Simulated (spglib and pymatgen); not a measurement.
**Pr₅Sn₃ structure problem**

Space group P6₃/mcm (No. 193); a = b = 9.377 Å, c = 6.938 Å, α = β = 90.00°, γ = 120.00°

```
atom  site  symmetry       x       y       z
----  ----  --------  ------  ------  ------
Pr      4d       3.2  0.3333  0.6667  0.0000
Pr      6g       m2m  0.2448  0.2448  0.7500
Sn      6g       m2m  0.3923  0.3923  0.2500
```

**Question.** List the spots of the zero-order Laue zone for the beam along [1 -1 0].

**Answer.** one of each Friedel pair, out to 0.70 1/Å (kinematic intensities, thin crystal, no double diffraction; above 0.5 % of the strongest):

```json
[
 {"hkl": "002", "g (1/Å)": "0.288", "d (Å)": "3.469", "I (%)": "68"},
 {"hkl": "112", "g (1/Å)": "0.359", "d (Å)": "2.789", "I (%)": "67"},
 {"hkl": "1 1 -2", "g (1/Å)": "0.359", "d (Å)": "2.789", "I (%)": "67"},
 {"hkl": "220", "g (1/Å)": "0.427", "d (Å)": "2.344", "I (%)": "1.0"},
 {"hkl": "221", "g (1/Å)": "0.450", "d (Å)": "2.221", "I (%)": "6.8"},
 {"hkl": "2 2 -1", "g (1/Å)": "0.450", "d (Å)": "2.221", "I (%)": "6.8"},
 {"hkl": "222", "g (1/Å)": "0.515", "d (Å)": "1.942", "I (%)": "25"},
 {"hkl": "2 2 -2", "g (1/Å)": "0.515", "d (Å)": "1.942", "I (%)": "25"},
 {"hkl": "004", "g (1/Å)": "0.576", "d (Å)": "1.735", "I (%)": "100"},
 {"hkl": "223", "g (1/Å)": "0.607", "d (Å)": "1.646", "I (%)": "3.9"},
 {"hkl": "2 2 -3", "g (1/Å)": "0.607", "d (Å)": "1.646", "I (%)": "3.9"},
 {"hkl": "330", "g (1/Å)": "0.640", "d (Å)": "1.563", "I (%)": "1.6"},
 {"hkl": "331", "g (1/Å)": "0.656", "d (Å)": "1.525", "I (%)": "12"},
 {"hkl": "3 3 -1", "g (1/Å)": "0.656", "d (Å)": "1.525", "I (%)": "12"},
 {"hkl": "332", "g (1/Å)": "0.702", "d (Å)": "1.425", "I (%)": "10.0"},
 {"hkl": "3 3 -2", "g (1/Å)": "0.702", "d (Å)": "1.425", "I (%)": "10.0"}
]
```

The structure is the DFT-relaxed one (GGA, GGA+U or r2SCAN) of Materials Project entry mp-1189687. (spglib and pymatgen; tolerance 0.01 Å.)
